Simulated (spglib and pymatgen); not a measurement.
# CsHoCdTe3: one structure

```yaml
crystal:
  lattice:
    - [2.25942, -8.56054, 0.00000]
    - [2.25942, 8.56054, 0.00000]
    - [0.00000, 0.00000, 11.84231]
  atoms:
    - { symbol: Cs, position: [0.74946, 0.25054, 0.75000] }
    - { symbol: Cs, position: [0.25054, 0.74946, 0.25000] }
    - { symbol: Ho, position: [0.50000, 0.50000, 0.50000] }
    - { symbol: Ho, position: [0.50000, 0.50000, 0.00000] }
    - { symbol: Cd, position: [0.96188, 0.03812, 0.25000] }
    - { symbol: Cd, position: [0.03812, 0.96188, 0.75000] }
    - { symbol: Te, position: [0.87934, 0.12066, 0.04615] }
    - { symbol: Te, position: [0.12066, 0.87934, 0.95385] }
    - { symbol: Te, position: [0.12066, 0.87934, 0.54615] }
    - { symbol: Te, position: [0.87934, 0.12066, 0.45385] }
    - { symbol: Te, position: [0.43551, 0.56449, 0.75000] }
    - { symbol: Te, position: [0.56449, 0.43551, 0.25000] }
```

### Question
Give it as an XYZ file.

### Answer

```xyz
12
Lattice="2.2594 -8.5605 0.0000 2.2594 8.5605 0.0000 0.0000 0.0000 11.8423" Properties=species:S:1:pos:R:3 pbc="T T T"
Cs     2.2594    -4.2710     8.8817
Cs     2.2594     4.2710     2.9606
Ho     2.2594     0.0000     5.9212
Ho     2.2594     0.0000     0.0000
Cd     2.2594    -7.9079     2.9606
Cd     2.2594     7.9079     8.8817
Te     2.2594    -6.4947     0.5465
Te     2.2594     6.4947    11.2958
Te     2.2594     6.4947     6.4677
Te     2.2594    -6.4947     5.3746
Te     2.2594     1.1041     8.8817
Te     2.2594    -1.1041     2.9606
```

Coordinates from mp-12490 of the Materials Project (computed, not measured). By spglib and pymatgen, symprec 0.01 Å.
